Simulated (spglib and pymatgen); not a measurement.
Ce3AlZnS7: one structure

A powder of Ce3AlZnS7 is hexagonal.

Simulated powder pattern, Co Kα, λ = 1.79026 Å (kinematic, ideal powder, no thermal factors, no anomalous dispersion; the 18 strongest lines at most, above 1 %, up to 2θ = 90°):

```tsv
2θ (°)	I/Imax (%)
11.76	22
20.33	46
26.40	34
28.98	100
31.44	45
33.42	16
39.49	32
39.66	41
41.34	54
41.56	39
43.34	26
46.54	33
46.69	42
55.81	18
55.94	16
57.03	22
58.79	28
86.75	17
```

Question: Assign Miller indices and find the cell.

Answer: Centring P, a = b = 10.093 Å, c = 6.227 Å, α = β = 90.00°, γ = 120.00°. Lines: 11.76° (1 0 -1 0), 20.33° (1 0 -1 1), 26.40° (1 1 -2 1), 28.98° (2 0 -2 1), 31.44° (2 1 -3 0)+(1 2 -3 0), 33.42° (0002), 39.49° (1 1 -2 2), 39.66° (3 0 -3 1), 41.34° (2 0 -2 2), 41.56° (2 2 -4 0), 43.34° (3 1 -4 0)+(1 3 -4 0), 46.54° (2 1 -3 2)+(1 2 -3 2), 46.69° (1 3 -4 1)+(3 1 -4 1), 55.81° (1 3 -4 2)+(3 1 -4 2), 55.94° (2 3 -5 1)+(3 2 -5 1), 57.03° (2 0 -2 3), 58.79° (4 1 -5 1)+(1 4 -5 1), 86.75° (6 1 -7 1)+(1 6 -7 1). The structure behind the pattern has space group P6₃ (No. 173); the lines alone need not fix it.

Coordinates from mp-1192897 of the Materials Project (computed, not measured). Worked out with spglib and pymatgen to 0.01 Å.
